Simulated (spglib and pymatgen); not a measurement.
**Dy$_{6}$Al$_{7}$Cu$_{16}$ in Fm-3m**

```cif
data_Al28Cu64Dy24
_chemical_formula_sum 'Dy24 Al28 Cu64'
_space_group_name_H-M_alt 'Fm-3m'
_space_group_IT_number 225
_space_group_name_Hall '-F 4 2 3'
_cell_length_a 12.29948
_cell_length_b 12.29948
_cell_length_c 12.29948
_cell_angle_alpha 90.000
_cell_angle_beta 90.000
_cell_angle_gamma 90.000
loop_
_atom_site_label
_atom_site_type_symbol
_atom_site_symmetry_multiplicity
_atom_site_Wyckoff_symbol
_atom_site_fract_x
_atom_site_fract_y
_atom_site_fract_z
_atom_site_occupancy
Dy1 Dy 24 e 0.00000 0.00000 0.28652 1
Al1 Al 4 a 0.00000 0.00000 0.00000 1
Al2 Al 24 d 0.00000 0.25000 0.25000 1
Cu1 Cu 32 f 0.12163 0.12163 0.12163 1
Cu2 Cu 32 f 0.32688 0.32688 0.32688 1
```

### Question
What layers does a cut along (001) meet, and what is the surface unit cell?

### Answer
Surface mesh 8.697 Å × 8.697 Å, angle 90.0°, area 75.64 Å². The stacking repeats (up to a lateral shift) every 6.150 Å. Layers (atoms within 0.1 Å grouped), per mesh:

```json
[
 {"layer": "1", "height (Å)": "0.00", "atoms": "Al3 Dy4", "gap to next (Å)": "1.50"},
 {"layer": "2", "height (Å)": "1.50", "atoms": "Cu4", "gap to next (Å)": "0.63"},
 {"layer": "3", "height (Å)": "2.13", "atoms": "Cu4", "gap to next (Å)": "0.50"},
 {"layer": "4", "height (Å)": "2.63", "atoms": "Dy", "gap to next (Å)": "0.45"},
 {"layer": "5", "height (Å)": "3.07", "atoms": "Al4", "gap to next (Å)": "0.45"},
 {"layer": "6", "height (Å)": "3.52", "atoms": "Dy", "gap to next (Å)": "0.50"},
 {"layer": "7", "height (Å)": "4.02", "atoms": "Cu4", "gap to next (Å)": "0.63"},
 {"layer": "8", "height (Å)": "4.65", "atoms": "Cu4", "gap to next (Å)": "1.50"}
]
```

Structure: Materials Project mp-1194170, relaxed with DFT. By spglib and pymatgen, symprec 0.01 Å.
